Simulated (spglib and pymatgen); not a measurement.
**EuFe₄(CuO₄)₃: one structure**

```cif
data_Cu6Eu2Fe8O24
_chemical_formula_sum 'Eu2 Fe8 Cu6 O24'
_space_group_name_H-M_alt 'Im-3'
_space_group_IT_number 204
_space_group_name_Hall '-I 2 2 3'
_cell_length_a 7.49470
_cell_length_b 7.49470
_cell_length_c 7.49470
_cell_angle_alpha 90.000
_cell_angle_beta 90.000
_cell_angle_gamma 90.000
loop_
_atom_site_label
_atom_site_type_symbol
_atom_site_symmetry_multiplicity
_atom_site_Wyckoff_symbol
_atom_site_fract_x
_atom_site_fract_y
_atom_site_fract_z
_atom_site_occupancy
Eu1 Eu 2 a 0.00000 0.00000 0.00000 1
Fe1 Fe 8 c 0.25000 0.25000 0.25000 1
Cu1 Cu 6 b 0.00000 0.00000 0.50000 1
O1 O 24 g 0.00000 0.16653 0.31154 1
```

### Question
Which lines does a powder of this crystal give with Ag Kα radiation (λ = 0.560885 Å)?

### Answer
Simulated powder pattern, Ag Kα, λ = 0.560885 Å (kinematic, ideal powder, no thermal factors, no anomalous dispersion; the 30 strongest lines at most, above 1 %, up to 2θ = 30°):

```csv
2θ (°),I/Imax (%),hkl
6.07,10,(110)
8.58,4.3,(200)
10.52,3.2,(211)
12.15,100,(220)
13.59,10,(310)+(301)
14.90,5.0,(222)
16.10,10,(321)+(312)
17.22,26,(400)
18.27,1.8,(411)+(330)
19.27,1.8,(420)+(402)
21.13,57,(422)
22.00,3.3,(413)+(431)
23.65,1.1,(512)+(521)
24.44,14,(440)
25.21,1.8,(503)+(433)
25.95,3.0,(442)+(600)
26.67,3.1,(532)+(523)
27.38,20,(602)+(620)
28.07,1.0,(514)+(541)
29.40,1.6,(631)+(613)
```

Coordinates from mp-1190091 of the Materials Project (computed, not measured). Analysis: spglib and pymatgen, 0.01 Å.
